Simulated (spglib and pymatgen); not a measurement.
Space group R-3m, hexagonal axes (No. 166); a = 3.3499 Å, b = 3.3499 Å, c = 11.1960 Å, α = 90.00°, β = 90.00°, γ = 120.00°

| atom | site | symmetry | x | y | z |
|---|---|---|---|---|---|
| O | 6c | 3m | 0.0000 | 0.0000 | 0.0546 |

The cell is strained by +2 % along [100]; perpendicular directions and fractional coordinates are kept.

Give the symmetry of the changed crystal and its independent sites.

Monoclinic, point group 2/m (order 4, from 12), Pearson symbol mS4. Sites in one of the equivalent settings:

Space group C2/m (No. 12); a = 5.8022 Å, b = 3.4169 Å, c = 4.2034 Å, α = γ = 90.00°, β = 117.39°

```
atom  site  symmetry       x       y       z
----  ----  --------  ------  ------  ------
O       4i         m  0.0546  0.0000  0.1638
```

The structure is the DFT-relaxed one (GGA, GGA+U or r2SCAN) of Materials Project entry mp-610917. Worked out with spglib and pymatgen to 0.01 Å.
